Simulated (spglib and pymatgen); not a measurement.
Space group Imma (No. 74); a = 5.7903 Å, b = 5.9144 Å, c = 8.2641 Å, α = 90.00°, β = 90.00°, γ = 90.00°

```csv
atom,site,symmetry,x,y,z
Ga,4e,mm2,0.0000,0.2500,0.1323
Ga,4b,2/m..,0.0000,0.0000,0.5000
Ni,4d,.2/m.,0.2500,0.2500,0.7500
O,8h,m..,0.0000,0.0077,0.7375
O,8i,.m.,0.2349,0.2500,0.5012
```

How many optical modes are there at Γ, of which symmetry, and which show in IR and Raman spectra?

Point group mmm, 14 atoms in the primitive cell, 42 modes. Γ = 5Ag + 2B1g + 4B2g + 4B3g + 4Au + 9B1u + 7B2u + 7B3u. Acoustic: B1u + B2u + B3u. IR active: 8B1u + 6B2u + 6B3u. Raman active: 5Ag + 2B1g + 4B2g + 4B3g. Silent: 4Au. (Labels as in phonopy's character tables, standard setting.)

Which tensor components does the point group allow?


| Property | Result |
|---|---|
| Point group | mmm |
| Centre of inversion | yes |
| Chiral (Sohncke) group | no |
| Spontaneous polarisation | forbidden |
| Dielectric tensor | 3 independent; non-zero ε11, ε22, ε33 |
| Piezoelectric tensor | all zero |
| Elastic tensor | 9 independent; non-zero C11, C12, C13, C22, C23, C33, C44, C55, C66 |

(Cartesian frame: a along x, b in the xy plane; Voigt indices.)

Structure: Materials Project mp-35236, relaxed with DFT. Analysis: spglib and pymatgen, 0.01 Å.
